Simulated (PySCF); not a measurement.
All values below come from B3LYP-D3(BJ)/def2-TZVP // PBE0-D4/def2-TZVP (PySCF). All species are isolated molecules in the gas phase. One relaxed conformer stands for a flexible species; it need not be the lowest. B3LYP has the VWN-RPA correlation part, as in Gaussian. Delta-SCF ions had no search for a lower state. Excitations are Tamm–Dancoff values on a coarser integration grid. The basis has no diffuse functions, so Rydberg states are missing or too high.

Reference species (SMILES): `C1C(C1)[SiH2]O` (H–O–Si–C torsion 56°, O–Si–C–C torsion -156°) (neutral, multiplicity 1).

The S1–T1 gap (TDA) is 0.28 eV and the vertical ionisation energy (Delta-SCF) is 10.07 eV. The S1 excitation (TDA) is 6.96 eV.

After one change: the S1–T1 gap (TDA) stays essentially unchanged; the vertical ionisation energy (Delta-SCF) increases by 1.10 eV; the S1 excitation (TDA) goes up by 0.47 eV.

Question: What was changed between the two runs? The new species is one of these.
(A) `O[SiH2]O` (H–O–Si–O torsion -66°, O–Si–O–H torsion -66°)
(B) `O[SiH2]Cl` (H–O–Si–Cl torsion 61°)
(C) `C=C[SiH2]O` (C–C–Si–O torsion -6°, C–Si–O–H torsion -73°)
(D) `O[SiH2][GeH3]` (H–O–Si–Ge torsion 60°)

Answer: B, `O[SiH2]Cl` (H–O–Si–Cl torsion 61°)
